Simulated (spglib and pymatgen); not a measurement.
# Ta₂MnV₃ structure problem

```
CELL_PARAMETERS angstrom
      2.51119     1.44984     3.97051
     -2.51119     1.44984     3.97051
      0.00000    -2.89967     3.97051
ATOMIC_POSITIONS crystal
  Ta 0.62547 0.62547 0.62547
  Ta 0.37453 0.37453 0.37453
  Mn 0.00000 0.00000 0.00000
  V  0.00000 0.50000 0.00000
  V  0.00000 0.00000 0.50000
  V  0.50000 0.00000 0.00000
```

### Question
Compute the reciprocal basis b1, b2, b3 (a_i·b_j = 2π δ_ij).

### Answer
rows in 1/Å:
```
 1.2510   0.7223   0.5275
-1.2510   0.7223   0.5275
 0.0000  -1.4446   0.5275
```

Zone volume 2.860 Å⁻³.

### Question
How many irreducible k-points remain of a Γ-centred 8×8×8 mesh, with time reversal?

### Answer
65 of 512.

### Question
Which high-symmetry points and path would a band plot use?

### Answer
One answer among several that fit: the path of Hinuma et al. (seekpath, lattice type hR1): Γ–T, T–H_2, H_0–L, L–Γ, Γ–S_0, S_2–F, F–Γ.

| point | k1 | k2 | k3 |
|---|---|---|---|
| Γ | 0.0000 | 0.0000 | 0.0000 |
| T | 0.5000 | 0.5000 | 0.5000 |
| H_2 | 0.7444 | 0.2556 | 0.5000 |
| H_0 | 0.5000 | -0.2556 | 0.2556 |
| L | 0.5000 | 0.0000 | 0.0000 |
| S_0 | 0.3778 | -0.3778 | 0.0000 |
| S_2 | 0.6222 | 0.0000 | 0.3778 |
| F | 0.5000 | 0.0000 | 0.5000 |

Coordinates from mp-1217985 of the Materials Project (computed, not measured). Worked out with spglib and pymatgen to 0.01 Å.
